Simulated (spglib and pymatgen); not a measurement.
Total pair distribution g(r) of the ideal crystal, all pairs weighted alike, broadened by a Gaussian of σ = 0.08 Å:

```json
[
 {"r (Å)": "2.2", "g(r)": "0.00"},
 {"r (Å)": "2.3", "g(r)": "0.11"},
 {"r (Å)": "2.4", "g(r)": "1.17"},
 {"r (Å)": "2.5", "g(r)": "3.75"},
 {"r (Å)": "2.6", "g(r)": "3.09"},
 {"r (Å)": "2.7", "g(r)": "0.59"},
 {"r (Å)": "2.8", "g(r)": "0.02"},
 {"r (Å)": "2.9", "g(r)": "0.02"},
 {"r (Å)": "3.0", "g(r)": "0.32"},
 {"r (Å)": "3.1", "g(r)": "1.40"},
 {"r (Å)": "3.2", "g(r)": "2.31"},
 {"r (Å)": "3.3", "g(r)": "2.92"},
 {"r (Å)": "3.4", "g(r)": "2.97"},
 {"r (Å)": "3.5", "g(r)": "1.38"},
 {"r (Å)": "3.6", "g(r)": "0.36"},
 {"r (Å)": "3.7", "g(r)": "0.26"},
 {"r (Å)": "3.8", "g(r)": "0.27"},
 {"r (Å)": "3.9", "g(r)": "0.44"},
 {"r (Å)": "4.0", "g(r)": "0.74"},
 {"r (Å)": "4.1", "g(r)": "0.45"},
 {"r (Å)": "4.2", "g(r)": "0.47"},
 {"r (Å)": "4.3", "g(r)": "1.59"},
 {"r (Å)": "4.4", "g(r)": "2.31"},
 {"r (Å)": "4.5", "g(r)": "1.29"},
 {"r (Å)": "4.6", "g(r)": "0.20"},
 {"r (Å)": "4.7", "g(r)": "0.01"},
 {"r (Å)": "4.8", "g(r)": "0.03"},
 {"r (Å)": "4.9", "g(r)": "0.27"},
 {"r (Å)": "5.0", "g(r)": "1.21"},
 {"r (Å)": "5.1", "g(r)": "2.39"},
 {"r (Å)": "5.2", "g(r)": "1.24"},
 {"r (Å)": "5.3", "g(r)": "0.18"},
 {"r (Å)": "5.4", "g(r)": "0.42"},
 {"r (Å)": "5.5", "g(r)": "1.21"},
 {"r (Å)": "5.6", "g(r)": "1.35"},
 {"r (Å)": "5.7", "g(r)": "1.11"},
 {"r (Å)": "5.8", "g(r)": "1.58"},
 {"r (Å)": "5.9", "g(r)": "1.72"},
 {"r (Å)": "6.0", "g(r)": "0.77"}
]
```

Q: To which candidate does the pair distribution belong?
A) Tb4Sb6Rh7, Im-3m (No. 229), a = b = c = 8.7538 Å, α = β = γ = 90.00°
B) TbSbO4, P-1 (No. 2), a = 5.3662 Å, b = 7.4975 Å, c = 7.5954 Å, α = 80.91°, β = 88.18°, γ = 89.69°
C) Tb6Ni2Sn, Immm (No. 71), a = 9.4686 Å, b = 9.8081 Å, c = 10.0241 Å, α = β = γ = 90.00°
D) Tb(NiSb)2, P4/nmm, origin choice 1 (No. 129), a = b = 4.4386 Å, c = 9.9436 Å, α = β = γ = 90.00°

A: D, Tb(NiSb)2, P4/nmm, origin choice 1 (No. 129), a = b = 4.4386 Å, c = 9.9436 Å, α = β = γ = 90.00°

Other candidates: TbSbO4, DFT-relaxed, Materials Project mp-1208460; Tb6Ni2Sn, DFT-relaxed, Materials Project mp-1105993; Tb4Sb6Rh7, DFT-relaxed, Materials Project mp-1105882.

The structure is the DFT-relaxed one (GGA, GGA+U or r2SCAN) of Materials Project entry mp-1086656. Worked out with spglib and pymatgen to 0.01 Å.
